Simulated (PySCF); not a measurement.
Gas-phase reaction: 2 H3SiN(CH3)2 = N2H2 + 2 ethylsilane

Computed with PySCF and rigid-rotor harmonic-oscillator thermochemistry at 1 bar. † marks an energy on the PBE0/def2-TZVP geometry and frequencies; other levels use their own. MP2 and CCSD(T) freeze the core. 6-31G* has spherical d functions here. All species are closed-shell singlets. B3LYP is the form with VWN-RPA correlation. MP2 isn't extrapolated to the basis-set limit; its ΔH°(298 K) is 179.8 kJ in def2-SVP and 191.1 kJ in def2-TZVPP. CCSD(T) isn't extrapolated to the basis-set limit. The harmonic model lacks anharmonicity and excited electronic states, which grow with temperature; levels with a mode under 35 cm⁻¹ are left out. Internal rotation in H3SiN(CH3)2, ethylsilane is treated as a harmonic vibration of one conformer, which makes the entropy rough.

```
level              ΔE electronic, kJ  ΔH°(298 K), kJ  ΔS°(298 K), J/K  ΔG°(1400 K), kJ
-----------------  -----------------  --------------  ---------------  ---------------
B3LYP/6-31G*                     186             173              162              -49
BLYP/def2-TZVP†                  153             140              159              -77
CCSD(T)/def2-SVP†                173             161              159              -56
MP2/def2-TZVPP†                  203             191              159              -26
PBE0/def2-SVP†                   196             183              159              -34
r2SCAN/def2-TZVP†                193             181              159              -36
LDA/def2-TZVP†                   244             231              159               14
```
ΔH° is lowest at BLYP/def2-TZVP† and highest at LDA/def2-TZVP†. No reference value is set beside these.
